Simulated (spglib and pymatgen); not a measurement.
KB6: one structure

KB6: cubic, a = 4.2124 Å, b = 4.2124 Å, c = 4.2124 Å, α = 90.00°, β = 90.00°, γ = 90.00°.

Give the spacings of the planes (121) and (-2 1 3) and the angle between them.

d(121) = 1.720 Å, d(-2 1 3) = 1.126 Å, angle between normals 70.9°; both lie in the zone [1 -1 1].

Give the spacings of the planes (-2 3 2) and (1 3 -1) and the angle between them.

d(-2 3 2) = 1.022 Å, d(1 3 -1) = 1.270 Å, angle between normals 68.6°; both lie in the zone [-1 0 -1].

Compute d for (1 2 -1) and (0 -2 3) and their interplanar angle.

d(1 2 -1) = 1.720 Å, d(0 -2 3) = 1.168 Å, angle between normals 142.4°; both lie in the zone [4 -3 -2].

Coordinates from mp-1076 of the Materials Project (computed, not measured). (spglib and pymatgen; tolerance 0.01 Å.)
